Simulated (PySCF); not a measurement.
Gas-phase reaction: 2 SiF3 + 2 SiCl3F → 3 SiCl2F2 + SiF2

Method: PySCF energies plus ideal-gas RRHO corrections (1 bar). † marks an energy on the PBE0/def2-TZVP geometry and frequencies; other levels use their own. MP2 and CCSD(T) freeze the core. Open shells (unrestricted): SiF3 (multiplicity 2); the rest are closed-shell singlets. MP2 isn't extrapolated to the basis-set limit; its ΔH°(298 K) is -229.8 kJ in def2-SVP and -222.1 kJ in def2-TZVPP. CCSD(T) isn't extrapolated to the basis-set limit; its ΔH°(298 K) is -250.7 kJ in def2-SVP and -243.8 kJ in def2-TZVPP. The harmonic model lacks anharmonicity and excited electronic states, which grow with temperature; levels with a mode under 35 cm⁻¹ are left out.

ΔH° and ΔS° at 298 K: CCSD(T)/def2-SVP† -251 kJ, -3 J/K; HF/def2-TZVP† -163 kJ, -3 J/K; MP2/def2-SVP† -230 kJ, -3 J/K; PBE/def2-SVP -225 kJ, -4 J/K; PBE0/def2-QZVP† -213 kJ, -3 J/K; ωB97X-V/def2-TZVP† -242 kJ, -3 J/K.

Q: With the heat capacities included, give log10 K (1 bar) at 500, 600, 1200, 1600, 2500 K from CCSD(T)/def2-SVP†, HF/def2-TZVP†, MP2/def2-SVP†, PBE/def2-SVP, PBE0/def2-QZVP†, ωB97X-V/def2-TZVP†.

A: 
```tsv
T (K)	CCSD(T)/def2-SVP†	HF/def2-TZVP†	MP2/def2-SVP†	PBE/def2-SVP	PBE0/def2-QZVP†	ωB97X-V/def2-TZVP†
500	26.0	16.9	23.8	23.3	22.0	25.1
600	21.7	14.0	19.8	19.4	18.3	20.9
1200	10.7	6.9	9.8	9.6	9.1	10.4
1600	8.0	5.1	7.3	7.1	6.8	7.7
2500	5.0	3.2	4.6	4.5	4.3	4.9
```
